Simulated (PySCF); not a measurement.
Gas-phase reaction: InHCl₂ + HCl = InCl₃ + 2 H

Method: PySCF energies plus ideal-gas RRHO corrections (1 bar). † marks an energy on the PBE0/def2-TZVP geometry and frequencies. CCSD(T) freezes the core. Open shells (unrestricted): H (multiplicity 2); the rest are closed-shell singlets. B3LYP is the form with VWN-RPA correlation. In: scalar-relativistic def2 core potential, no spin-orbit coupling. InHCl₂: computed as isolated molecules; such fragments, hydroxides, amides, oligomers or adducts are transient or little studied in the gas. CCSD(T) isn't extrapolated to the basis-set limit; its ΔH°(298 K) is 330.8 kJ in def2-SVP and 354.8 kJ in def2-TZVPP. The harmonic model lacks anharmonicity and excited electronic states, which grow with temperature; levels with a mode under 35 cm⁻¹ are left out. Soft modes under 120 cm⁻¹ make the harmonic entropy rough for InHCl₂, InCl₃.

ΔH° and ΔS° at 298 K: B3LYP/def2-TZVP† 362 kJ, 70 J/K; CCSD(T)/def2-SVP† 331 kJ, 70 J/K; CCSD(T)/def2-TZVPP† 355 kJ, 70 J/K; PBE/def2-TZVP† 340 kJ, 70 J/K; PBE0/def2-QZVP† 343 kJ, 70 J/K; PBE0/def2-SVP† 333 kJ, 70 J/K.

Question: With the heat capacities included, give log10 K (1 bar) at 500, 1000, 1200, 1800, 2500 K from B3LYP/def2-TZVP†, CCSD(T)/def2-SVP†, CCSD(T)/def2-TZVPP†, PBE/def2-TZVP†, PBE0/def2-QZVP†, PBE0/def2-SVP†.

Answer: 
| T (K) | B3LYP/def2-TZVP† | CCSD(T)/def2-SVP† | CCSD(T)/def2-TZVPP† | PBE/def2-TZVP† | PBE0/def2-QZVP† | PBE0/def2-SVP† |
|---|---|---|---|---|---|---|
| 500 | -34.0 | -30.8 | -33.3 | -31.7 | -32.0 | -31.0 |
| 1000 | -14.7 | -13.1 | -14.3 | -13.5 | -13.7 | -13.2 |
| 1200 | -11.4 | -10.1 | -11.1 | -10.5 | -10.6 | -10.2 |
| 1800 | -5.9 | -5.0 | -5.7 | -5.3 | -5.3 | -5.1 |
| 2500 | -2.8 | -2.1 | -2.6 | -2.3 | -2.4 | -2.2 |
